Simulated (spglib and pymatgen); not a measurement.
# SmAlCu: a form to analyse

SmAlCu: hexagonal, a = 7.1314 Å, b = 7.1314 Å, c = 4.0487 Å, α = 90.00°, β = 90.00°, γ = 120.00°.

Problem. Give the spacings of the planes (-1 0 3) and (1 -1 0) and the angle between them.

Solution. d(-1 0 3) = 1.318 Å, d(1 -1 0) = 6.176 Å, angle between normals 96.1°; both lie in the zone [331].

Problem. Compute d for (2 -1 -1) and (3 -1 2) and their interplanar angle.

Solution. d(2 -1 -1) = 2.676 Å, d(3 -1 2) = 1.529 Å, angle between normals 90.9°; both lie in the zone [-3 -7 1].

Problem. Compute d for (132) and (1 -2 1) and their interplanar angle.

Solution. d(132) = 1.308 Å, d(1 -2 1) = 2.676 Å, angle between normals 89.2°; both lie in the zone [7 1 -5].

Coordinates from mp-979972 of the Materials Project (computed, not measured). By spglib and pymatgen, symprec 0.01 Å.
